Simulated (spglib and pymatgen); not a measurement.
**Nb$_{3}$NiSe$_{6}$: a form to analyse**

Space group P6₃22 (No. 182); a = 6.065 Å, b = 6.065 Å, c = 12.594 Å, α = 90.00°, β = 90.00°, γ = 120.00°

```json
[
 {"atom": "Nb", "site": "2a", "symmetry": "32.", "x": "0.0000", "y": "0.0000", "z": "0.0000"},
 {"atom": "Nb", "site": "4f", "symmetry": "3..", "x": "0.6667", "y": "0.3333", "z": "0.0010"},
 {"atom": "Ni", "site": "2c", "symmetry": "3.2", "x": "0.3333", "y": "0.6667", "z": "0.2500"},
 {"atom": "Se", "site": "12i", "symmetry": "1", "x": "0.3329", "y": "0.0018", "z": "0.1320"}
]
```

Problem. Compute the powder pattern for Co Kα radiation (λ = 1.79026 Å).

Solution. Simulated powder pattern, Co Kα, λ = 1.79026 Å (kinematic, ideal powder, no thermal factors, no anomalous dispersion; the 30 strongest lines at most, above 1 %, up to 2θ = 90°):

```
2θ (°)  d (Å)  I/Imax (%)         hkl
------  -----  ----------  ----------
16.34   6.297          25      (0002)
19.63   5.252         1.4  (1 0 -1 0)
21.28   4.848         7.3  (1 0 -1 1)
25.64   4.033         1.7  (1 0 -1 2)
31.68   3.279         3.5  (1 0 -1 3)
33.03   3.149         2.0      (0004)
34.34   3.032         4.8  (1 1 -2 0)
35.35   2.948          55  (1 1 -2 1)
38.25   2.732          33  (1 1 -2 2)
40.75   2.571         1.7  (2 0 -2 1)
42.71   2.458          45  (1 1 -2 3)
48.39   2.184         100  (1 1 -2 4)
50.49   2.099         5.1      (0006)
54.32   1.961         1.3  (2 1 -3 1)
55.03   1.938         9.8  (1 1 -2 5)
59.84   1.795         1.1  (2 1 -3 3)
61.50   1.751          49  (3 0 -3 0)
62.48   1.726         3.4  (1 1 -2 6)
64.10   1.687         4.0  (3 0 -3 2)
69.31   1.574          11      (0008)
70.69   1.547          13  (1 1 -2 7)
71.61   1.530         1.4  (3 0 -3 4)
72.97   1.505         6.9  (2 2 -4 1)
74.78   1.474         4.8  (2 2 -4 2)
77.76   1.426         8.1  (2 2 -4 3)
79.68   1.397         1.0  (1 1 -2 8)
81.88   1.366          22  (2 2 -4 4)
83.49   1.344         7.6  (3 0 -3 6)
87.12   1.299         2.9  (2 2 -4 5)
89.58   1.271         1.4  (1 1 -2 9)
```

The structure is the DFT-relaxed one (GGA, GGA+U or r2SCAN) of Materials Project entry mp-1188620. (spglib and pymatgen; tolerance 0.01 Å.)
